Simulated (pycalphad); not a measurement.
An equivalent pycalphad script:

```python
from pycalphad import Database, equilibrium, calculate, variables as v
import numpy as np
db = Database('COST507.tdb')
comps = ['MG', 'AL', 'CU', 'VA']
phases = ['ALCU_DELTA', 'ALCU_EPSILON', 'ALCU_ETA', 'ALCU_PRIME', 'ALCU_THETA', 'ALCU_ZETA', 'ALMG_BETA', 'ALMG_EPS', 'ALMG_GAMMA', 'BCC_A2', 'CUMG2', 'FCC_A1', 'GAMMA_D83', 'GAMMA_H', 'HCP_A3', 'LAVES_C15', 'LAVES_C36', 'LIQUID', 'QPHASE', 'SPHASE', 'TAU', 'VPHASE']
eq = equilibrium(db, comps, phases, {v.X('AL'): 0.0058, v.X('CU'): 0.0078, v.T: np.arange(1050, 349, -20), v.P: 101325, v.N: 1}, output=['HM', 'SM'])
```

CALPHAD calculation (pycalphad, COST 507 light-alloy database (1999)), 1 atm. These are 1990s assessments: newer ones move some temperatures and phases. Phase fractions are per mole of atoms. Diffusion is slow at the low end, where real alloys seldom reach equilibrium.

Results at three of the temperatures:

```
T = 930.00 K, P = 101325 Pa, N = 1 mol of atoms
G = -42649 J/mol, H = 26213 J/mol, S = 74.05 J/(mol K)  (SER reference)
chemical potentials (J/mol): Mg -41984, Al -79015, Cu -99755
phase             fraction      x(Mg)      x(Al)      x(Cu)
LIQUID              1.0000     0.9864     0.0058     0.0078
```

```
T = 870.00 K, P = 101325 Pa, N = 1 mol of atoms
G = -38537 J/mol, H = 17103 J/mol, S = 63.95 J/(mol K)  (SER reference)
chemical potentials (J/mol): Mg -38050, Al -66785, Cu -79194
phase             fraction      x(Mg)      x(Al)      x(Cu)
HCP_A3              0.8541     0.9961     0.0037   0.000195
LIQUID              0.1459     0.9296     0.0180     0.0523
```

```
T = 630.00 K, P = 101325 Pa, N = 1 mol of atoms
G = -24603 J/mol, H = 8579 J/mol, S = 52.67 J/(mol K)  (SER reference)
chemical potentials (J/mol): Mg -24222, Al -47378, Cu -55885
phase             fraction      x(Mg)      x(Al)      x(Cu)
HCP_A3              0.9818     0.9985     0.0014   4.18e-05
LAVES_C15           0.0182     0.3341     0.2406     0.4253
```

Changes of the phase set, refined by bisection:

```
T (K)                 phases above                    phases below
-----  ---------------------------  ------------------------------
913.3                       LIQUID                 HCP_A3 + LIQUID
790.9              HCP_A3 + LIQUID     HCP_A3 + LAVES_C15 + LIQUID
779.6  HCP_A3 + LAVES_C15 + LIQUID              HCP_A3 + LAVES_C15
518.6           HCP_A3 + LAVES_C15  HCP_A3 + LAVES_C15 + LAVES_C36
```

Database names, with the compositions (at.%) that they take in these runs: LAVES_C15: Cu 41-44 Mg 33 Al 22-26; LAVES_C36: Cu 36-38 Mg 33 Al 29. HCP_A3 is hcp.
